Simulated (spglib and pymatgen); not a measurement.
```
Mg(InSe2)2
1.0
    2.04596     1.18124    13.49398
   -2.04596     1.18124    13.49398
    0.00000    -2.36248    13.49398
Mg In Se
1 2 4
Direct
  0.00000   0.00000   0.00000
  0.76200   0.76200   0.76200
  0.23800   0.23800   0.23800
  0.87482   0.87482   0.87482
  0.12518   0.12518   0.12518
  0.70012   0.70012   0.70012
  0.29988   0.29988   0.29988
```

Task: Give the reciprocal lattice vectors (with 2π) and the volume of the Brillouin zone.

Result: rows in 1/Å:
```
 1.5355   0.8865   0.1552
-1.5355   0.8865   0.1552
 0.0000  -1.7731   0.1552
```

Zone volume 1.268 Å⁻³.

Task: How many irreducible k-points remain of a Γ-centred 6×6×6 mesh, with time reversal?

Result: 32 of 216.

Task: Give a standard band path and its points in this reciprocal basis.

Result: This is not unique; one that fits is the path of Hinuma et al. (seekpath, lattice type hR1): Γ–T, T–H_2, H_0–L, L–Γ, Γ–S_0, S_2–F, F–Γ.

| point | k1 | k2 | k3 |
|---|---|---|---|
| Γ | 0.0000 | 0.0000 | 0.0000 |
| T | 0.5000 | 0.5000 | 0.5000 |
| H_2 | 0.8282 | 0.1718 | 0.5000 |
| H_0 | 0.5000 | -0.1718 | 0.1718 |
| L | 0.5000 | 0.0000 | 0.0000 |
| S_0 | 0.3359 | -0.3359 | 0.0000 |
| S_2 | 0.6641 | 0.0000 | 0.3359 |
| F | 0.5000 | 0.0000 | 0.5000 |

Structure: Materials Project mp-1222200, relaxed with DFT. Worked out with spglib and pymatgen to 0.01 Å.
